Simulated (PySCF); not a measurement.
Gas-phase reaction: 2 InF + HF = InF3 + InH

Energies from PySCF (xtb for GFN2), thermal terms from the rigid-rotor harmonic-oscillator model, ideal gas at 1 bar. † marks an energy on the PBE0/def2-TZVP geometry and frequencies; other levels use their own. MP2 and CCSD(T) freeze the core. All species are closed-shell singlets. In: scalar-relativistic def2 core potential, no spin-orbit coupling. InH: computed as isolated molecules; such fragments, hydroxides, amides, oligomers or adducts are transient or little studied in the gas. MP2 isn't extrapolated to the basis-set limit; its ΔH°(298 K) is 119.8 kJ in def2-SVP and 181.7 kJ in def2-TZVPP. CCSD(T) isn't extrapolated to the basis-set limit; its ΔH°(298 K) is 136.6 kJ in def2-SVP and 165.7 kJ in def2-TZVPP. The harmonic model lacks anharmonicity and excited electronic states, which grow with temperature; levels with a mode under 35 cm⁻¹ are left out.

ΔH° and ΔS° at 298 K: BLYP/def2-TZVP† 196 kJ, -129 J/K; CCSD(T)/def2-SVP† 137 kJ, -129 J/K; GFN2-xTB 308 kJ, -111 J/K; MP2/def2-SVP† 120 kJ, -129 J/K; PBE0/def2-TZVP 167 kJ, -129 J/K; LDA/def2-TZVP† 166 kJ, -129 J/K.

With the heat capacities included, give log10 K (1 bar) at 600, 800, 1000, 1800, 2500 K from BLYP/def2-TZVP†, CCSD(T)/def2-SVP†, GFN2-xTB, MP2/def2-SVP†, PBE0/def2-TZVP, LDA/def2-TZVP†.


```json
[
 {"T (K)": "600", "BLYP/def2-TZVP†": "-23.8", "CCSD(T)/def2-SVP†": "-18.6", "GFN2-xTB": "-32.5", "MP2/def2-SVP†": "-17.1", "PBE0/def2-TZVP": "-21.2", "LDA/def2-TZVP†": "-21.2"},
 {"T (K)": "800", "BLYP/def2-TZVP†": "-19.4", "CCSD(T)/def2-SVP†": "-15.5", "GFN2-xTB": "-25.7", "MP2/def2-SVP†": "-14.4", "PBE0/def2-TZVP": "-17.5", "LDA/def2-TZVP†": "-17.5"},
 {"T (K)": "1000", "BLYP/def2-TZVP†": "-16.8", "CCSD(T)/def2-SVP†": "-13.7", "GFN2-xTB": "-21.6", "MP2/def2-SVP†": "-12.8", "PBE0/def2-TZVP": "-15.3", "LDA/def2-TZVP†": "-15.2"},
 {"T (K)": "1800", "BLYP/def2-TZVP†": "-12.0", "CCSD(T)/def2-SVP†": "-10.3", "GFN2-xTB": "-14.2", "MP2/def2-SVP†": "-9.8", "PBE0/def2-TZVP": "-11.2", "LDA/def2-TZVP†": "-11.1"},
 {"T (K)": "2500", "BLYP/def2-TZVP†": "-10.3", "CCSD(T)/def2-SVP†": "-9.0", "GFN2-xTB": "-11.5", "MP2/def2-SVP†": "-8.6", "PBE0/def2-TZVP": "-9.6", "LDA/def2-TZVP†": "-9.6"}
]
```
